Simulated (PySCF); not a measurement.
Gas-phase reaction: SnH₂Cl₂ + 2 O = Sn(OH)₂ + Cl₂

Energies from PySCF, thermal terms from the rigid-rotor harmonic-oscillator model, ideal gas at 1 bar. † marks an energy on the PBE0/def2-TZVP geometry and frequencies; other levels use their own. MP2 freezes the core. Open shells (unrestricted): O (multiplicity 3, electronic degeneracy 9); the rest are closed-shell singlets. Spin-orbit splitting is ignored; it lowers the true energy and changes the entropy of O. Sn: scalar-relativistic def2 core potential, no spin-orbit coupling. SnH₂Cl₂, Sn(OH)₂: computed as isolated molecules; such fragments, hydroxides, amides, oligomers or adducts are transient or little studied in the gas. MP2 isn't extrapolated to the basis-set limit; its ΔH°(298 K) is -604.2 kJ in def2-SVP and -728.9 kJ in def2-TZVPP. The harmonic model lacks anharmonicity and excited electronic states, which grow with temperature; levels with a mode under 35 cm⁻¹ are left out. Internal rotation in Sn(OH)₂ is treated as a harmonic vibration of one conformer, which makes the entropy rough. Soft modes under 120 cm⁻¹ make the harmonic entropy rough for SnH₂Cl₂.

```tsv
level	ΔE electronic, kJ	ΔH°(298 K), kJ	ΔS°(298 K), J/K	ΔG°(1000 K), kJ
MP2/def2-TZVPP†	-753	-729	-120	-604
PBE/def2-TZVP†	-799	-775	-120	-650
PBE0/def2-QZVP†	-712	-688	-120	-563
PBE0/def2-SVP†	-647	-623	-120	-497
PBE0/def2-TZVP	-697	-673	-120	-548
r2SCAN/def2-TZVP†	-711	-687	-120	-562
```
ΔH° is lowest at PBE/def2-TZVP† and highest at PBE0/def2-SVP†. No reference value is set beside these.
